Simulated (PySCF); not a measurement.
Gas-phase reaction: 3 GeH2F2 ⇌ GeF4 + F2 + 2 GeH3

Method: PySCF energies plus ideal-gas RRHO corrections (1 bar). † marks an energy on the PBE0/def2-TZVP geometry and frequencies. CCSD(T) freezes the core. Open shells (unrestricted): GeH3 (multiplicity 2); the rest are closed-shell singlets. B3LYP is the form with VWN-RPA correlation. Ge: all electrons, no relativistic terms. GeH2F2, GeH3: computed as isolated molecules; such fragments, hydroxides, amides, oligomers or adducts are transient or little studied in the gas. CCSD(T) isn't extrapolated to the basis-set limit; its ΔH°(298 K) is 887.5 kJ in def2-SVP and 918.4 kJ in def2-TZVPP. The harmonic model lacks anharmonicity and excited electronic states, which grow with temperature; levels with a mode under 35 cm⁻¹ are left out.

ΔH° and ΔS° at 298 K: B3LYP/def2-TZVP† 911 kJ, 133 J/K; BLYP/def2-TZVP† 884 kJ, 133 J/K; CCSD(T)/def2-TZVPP† 918 kJ, 133 J/K.

Task: With the heat capacities included, give log10 K (1 bar) at 600, 800, 1200, 1400, 1600 K from B3LYP/def2-TZVP†, BLYP/def2-TZVP†, CCSD(T)/def2-TZVPP†.

Result: 
```json
[
 {"T (K)": "600", "B3LYP/def2-TZVP†": "-72.4", "BLYP/def2-TZVP†": "-70.0", "CCSD(T)/def2-TZVPP†": "-73.0"},
 {"T (K)": "800", "B3LYP/def2-TZVP†": "-52.5", "BLYP/def2-TZVP†": "-50.7", "CCSD(T)/def2-TZVPP†": "-53.0"},
 {"T (K)": "1200", "B3LYP/def2-TZVP†": "-32.7", "BLYP/def2-TZVP†": "-31.5", "CCSD(T)/def2-TZVPP†": "-33.0"},
 {"T (K)": "1400", "B3LYP/def2-TZVP†": "-27.1", "BLYP/def2-TZVP†": "-26.1", "CCSD(T)/def2-TZVPP†": "-27.3"},
 {"T (K)": "1600", "B3LYP/def2-TZVP†": "-22.9", "BLYP/def2-TZVP†": "-22.0", "CCSD(T)/def2-TZVPP†": "-23.1"}
]
```
